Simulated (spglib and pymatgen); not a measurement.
Simulated powder pattern, Cu Kα, λ = 1.54184 Å (kinematic, ideal powder, no thermal factors, no anomalous dispersion; the 14 strongest lines at most, above 1 %, up to 2θ = 90°):

| 2θ (°) | I/Imax (%) |
|---|---|
| 22.17 | 43 |
| 25.66 | 1.3 |
| 36.60 | 12 |
| 43.21 | 100 |
| 45.23 | 62 |
| 52.73 | 16 |
| 57.88 | 8.9 |
| 65.90 | 3.6 |
| 70.46 | 28 |
| 77.81 | 26 |
| 82.11 | 5.8 |
| 89.20 | 1.5 |

### Question
To which candidate does the pattern belong?
A. CaMgNi4, F-43m (No. 216), a = b = c = 6.9441 Å, α = β = γ = 90.00°
B. Ca(NiAs)2, I4/mmm (No. 139), a = b = 4.0569 Å, c = 9.9462 Å, α = β = γ = 90.00°
C. CaMg2Ni9, R-3m, hexagonal axes (No. 166), a = b = 4.8521 Å, c = 23.5541 Å, α = β = 90.00°, γ = 120.00°
D. MgNi3C, Pm-3m (No. 221), a = b = c = 3.7836 Å, α = β = γ = 90.00°

### Answer
A, CaMgNi4, F-43m (No. 216), a = b = c = 6.9441 Å, α = β = γ = 90.00°

Other candidates: Ca(NiAs)2, DFT-relaxed, Materials Project mp-4744; CaMg2Ni9, DFT-relaxed, Materials Project mp-12695; MgNi3C, DFT-relaxed, Materials Project mp-10700.

Coordinates from mp-13434 of the Materials Project (computed, not measured). Analysis: spglib and pymatgen, 0.01 Å.
